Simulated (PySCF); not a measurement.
Gas-phase reaction: 4 InCl2 + C → 4 InCl + CCl4

Energies from PySCF, thermal terms from the rigid-rotor harmonic-oscillator model, ideal gas at 1 bar. † marks an energy on the PBE0/def2-TZVP geometry and frequencies; other levels use their own. Open shells (unrestricted): InCl2 (multiplicity 2), C (multiplicity 3); the rest are closed-shell singlets. Spin-orbit splitting is ignored; it lowers the true energy and changes the entropy of C. B3LYP is the form with VWN-RPA correlation. In: scalar-relativistic def2 core potential, no spin-orbit coupling. InCl2: computed as isolated molecules; such fragments, hydroxides, amides, oligomers or adducts are transient or little studied in the gas.

| level | ΔH°(298 K), kJ |
|---|---|
| B3LYP/def2-TZVP† | (withheld) |
| PBE0/def2-QZVP† | (withheld) |
| PBE0/def2-SVP† | (withheld) |
| PBE0/def2-TZVP | -570 |
| r2SCAN/def2-TZVP† | -521 |
| ωB97X-V/def2-TZVP† | -559 |

### Question
Complete the blanks.

### Answer

- B3LYP/def2-TZVP†, ΔH°(298 K), kJ: -578
- PBE0/def2-QZVP†, ΔH°(298 K), kJ: -569
- PBE0/def2-SVP†, ΔH°(298 K), kJ: -575
